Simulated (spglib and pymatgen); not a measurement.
Space group F-43m (No. 216); a = 7.1418 Å, b = 7.1418 Å, c = 7.1418 Å, α = 90.00°, β = 90.00°, γ = 90.00°

```json
[
 {"atom": "Tb", "site": "4d", "symmetry": "-43m", "x": "0.7500", "y": "0.7500", "z": "0.7500"},
 {"atom": "Ho", "site": "4a", "symmetry": "-43m", "x": "0.0000", "y": "0.0000", "z": "0.0000"},
 {"atom": "Co", "site": "16e", "symmetry": ".3m", "x": "0.3749", "y": "0.3749", "z": "0.3749"}
]
```

Problem. Decompose the zone-centre vibrations into irreducible representations and say which are IR or Raman active.

Solution. Point group -43m, 6 atoms in the primitive cell, 18 modes. Γ = A1 + E + T1 + 4T2. Acoustic: T2. IR active: 3T2. Raman active: A1 + E + 3T2. Silent: T1. (Labels as in phonopy's character tables, standard setting.)

Structure: Materials Project mp-1217482, relaxed with DFT. Worked out with spglib and pymatgen to 0.01 Å.
